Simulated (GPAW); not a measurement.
Input and output of a self-consistent single point for a (110) slab of Nb (cut from a parent of space group no. 229; 3 atoms in the cell) (GPAW).

Method: PBE, GPAW PAW datasets PBE (gpaw-data 1.0.1) (plane waves; GPAW).

```
CELL_PARAMETERS angstrom
      2.87217     0.00000     0.00000
     -3.82956     2.70791     0.00000
      0.00000     0.00000    18.69019
ATOMIC_POSITIONS crystal
  Nb 0.00000 0.00000 0.37453
  Nb 0.00000 0.50000 0.50000
  Nb 0.00000 0.00000 0.62547
```

Reference input (self-consistent single point, DFT PBE, plane waves, GPAW PAW datasets PBE (gpaw-data 1.0.1)): mode = pw; ecut = 550 eV; xc = PBE; kpts = 9 9 1; mesh shift (steps) = 0 0 0; occupations.name = fermi-dirac; occupations.width = 0.1 eV; nbands = -9; symmetry.symmorphic = false; symmetry.tolerance = 0.0005; maxiter = 150. This run's input differs from it in these lines:

```diff
@@ -13,3 +13,3 @@
 
-calc = GPAW(mode={'name': 'pw', 'ecut': 550},
+calc = GPAW(mode={'name': 'pw', 'ecut': 660},
             xc='PBE',
```

Output (repeated stretches shortened):

```
Input parameters:
  kpts: [9 9 1]
  maxiter: 150
  mode: {ecut: 660,
         name: pw}
  nbands: -9
  occupations: {name: fermi-dirac,
                width: 0.1}
  symmetry: {symmorphic: False,
             tolerance: 0.0005}
  xc: PBE

species:
  Nb:
    name: Niobium
    Z: 41.0
    valence: 13
    core: 28
    charge: 0.0
    file: Nb.PBE.gz

   [... lines left out ...]
   2:     0.11111111   -0.11111111    0.00000000          4/81
   [... 7 lines left out ...]
          ...
  24:     0.44444444    0.44444444    0.00000000          4/81

Wave functions: Plane wave expansion
  Cutoff energy: 660.000 eV
  Number of coefficients (min, max): 5509, 5659
  Pulay-stress correction: 0.000000 eV/Ang^3 (de/decut=0.000000)

Occupation numbers: Fermi-Dirac:
  width: 0.1000  # eV

Eigensolver

Densities:
  Coarse grid: 28*28*112 grid
  Fine grid: 56*56*224 grid
  Total Charge: 0.000000

Density mixing:
  Method: separate
  Backend: pulay
  Linear mixing parameter: 0.05
  old densities: 5
  Damping of long wavelength oscillations: 50

site-packages/gpaw/fd_operators.py:331: RuntimeWarning: divide by zero encountered in reciprocal
site-packages/gpaw/fd_operators.py:331: RuntimeWarning: invalid value encountered in dot
Hamiltonian:
  XC and Coulomb potentials evaluated on a 56*56*224 grid
  External potential:
    NoExternalPotential

XC parameters: PBE with 2 nearest neighbor stencil

Number of atoms: 3
Number of atomic orbitals: 39
Number of bands in calculation: 28
Number of valence electrons: 39
Bands to converge: occupied

Density initialized from atomic densities
  28 bands from LCAO basis set

Atomic positions and initial magnetic moments

Positions:
   0 Nb     0.000000    0.000000    7.000001    ( 0.0000,  0.0000,  0.0000)
   1 Nb     0.957391    1.353956    9.345097    ( 0.0000,  0.0000,  0.0000)
   2 Nb    -0.957391    2.707911   11.690193    ( 0.0000,  0.0000,  0.0000)

Unit cell:
           periodic     x           y           z      points  spacing
  1. axis:    yes    2.872173    0.000000    0.000000    28     0.0592
  2. axis:    yes   -3.829564    2.707911    0.000000    28     0.0967
  3. axis:    yes    0.000000    0.000000   18.690194   112     0.1669

  Lengths:   2.872173   4.690239  18.690194
  Angles:   90.000000  90.000000 144.735607

Effective grid spacing dv^(1/3) = 0.1183

site-packages/gpaw/matrix.py:250: LinAlgWarning: An ill-conditioned matrix detected: slice 0 has rcond = 0.0.
Traceback (most recent call last):
   [... frames left out ...]
AssertionError: nan
```

The program stopped with an error.  The full log also holds: “site-packages/gpaw/utilities/gpts.py:44: UserWarning: Initial realspace grid (18,28,112) inconsistent with symmetries.”. The full log also holds: “site-packages/gpaw/utilities/gpts.py:71: UserWarning: Using symmetrized grid: (28,28,112).”.

The starting cell has typed, rounded lattice constants, without a prior relaxation at this level. The slab is cut from that crystal, and its faces are unrelaxed. Its lattice was rescaled by up to half a per cent.
